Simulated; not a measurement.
Input (CCSDT(Q)/def2-SVP):

Input for the program:
```yaml
crystal:
  periodic: [false, false, false]
  atoms:
    - {symbol: Sb, position_ang: [0.06347743, -0.17044019, 0.30458874]}
    - {symbol: F, position_ang: [1.17913937, 0.92736822, -0.83923440]}
    - {symbol: O, position_ang: [-1.53783808, -0.04862405, -0.82407346]}
    - {symbol: H, position_ang: [-1.54689835, 0.73512798, -1.38832868]}
basis:
  gaussian:
    orbitals: def2-SVP
magnetization: {spin_polarized: true, initial_magnetization: 1}
correlation: {method: ccsdt_q, electrons: outside_noble_gas}
```

Output:

```
Functional definition: HF
integrals: 0.08 GiB planned
1171 factors; integrals over basis functions are off by at most 1.5e-7 eV
mean field: 0.30 GiB planned
mean field evaluation 1: about -11262.3913 eV, gradient 2.9e1 eV
mean field evaluation 2: about -11262.4979 eV, gradient 2.9e1 eV
mean field evaluation 4: about -11265.7762 eV, gradient 1.7e0 eV
mean field evaluation 8: about -11265.8248 eV, gradient 3.7e-1 eV
mean field evaluation 16: about -11265.8269 eV, gradient 8.5e-6 eV
mean field evaluation 32: about -11261.4971 eV, gradient 2.6e0 eV
mean field evaluation 64: about -11261.6108 eV, gradient 5.8e-1 eV
mean field evaluation 96: about -11262.8771 eV, gradient 1.5e-1 eV
mean field -11265.82690552 eV, -414.0115025263 hartree, gradient 8.5e-6 eV, S^2 0.765267; 1 other end points of the search recorded, 0 dependent functions left out
determinant -11265.82690552 eV, -414.0115025263 hartree, with singles and doubles -11278.51958851 eV, -414.4779500226 hartree
determinant -11262.87866523 eV, -413.9031566939 hartree, with singles and doubles -11275.89097696 eV, -414.3813503299 hartree
11 core orbitals not correlated
reference -11265.82690552 eV, -414.0115025263 hartree; 10, 9 occupied and 38, 39 virtual orbitals, 1171 factors
second order -12.33158027 eV of doubles, -0.00000000 eV of singles
coupled cluster: 2.18 GiB planned
cycle   1  -12.25933252 eV  change    7.2e-2 eV  update   1.1e-1
cycle   2  -12.69145120 eV  change   -4.3e-1 eV  update   6.4e-2
cycle   3  -12.98151309 eV  change   -2.9e-1 eV  update   2.9e-2
cycle   4  -12.99846044 eV  change   -1.7e-2 eV  update   1.3e-2
cycle   5  -12.97906914 eV  change    1.9e-2 eV  update   7.0e-3
cycle   6  -12.97816913 eV  change    9.0e-4 eV  update   3.6e-3
cycle   7  -12.98160011 eV  change   -3.4e-3 eV  update   1.5e-3
cycle   8  -12.98232018 eV  change   -7.2e-4 eV  update   9.2e-4
cycle   9  -12.98176981 eV  change    5.5e-4 eV  update   4.2e-4
cycle  10  -12.98204955 eV  change   -2.8e-4 eV  update   2.5e-4
cycle  11  -12.98176352 eV  change    2.9e-4 eV  update   1.4e-4
cycle  12  -12.98166148 eV  change    1.0e-4 eV  update   8.7e-5
cycle  13  -12.98174091 eV  change   -7.9e-5 eV  update   4.5e-5
cycle  14  -12.98174330 eV  change   -2.4e-6 eV  update   2.7e-5
cycle  15  -12.98171856 eV  change    2.5e-5 eV  update   1.7e-5
cycle  16  -12.98172035 eV  change   -1.8e-6 eV  update   9.2e-6
cycle  17  -12.98172170 eV  change   -1.4e-6 eV  update   5.6e-6
cycle  18  -12.98171850 eV  change    3.2e-6 eV  update   2.7e-6
cycle  19  -12.98171830 eV  change    2.0e-7 eV  update   1.5e-6
perturbative correction -0.04208038 eV, -0.0015464253 hartree
Total energy: -11278.85070420 eV, -414.4901182997 hartree
```
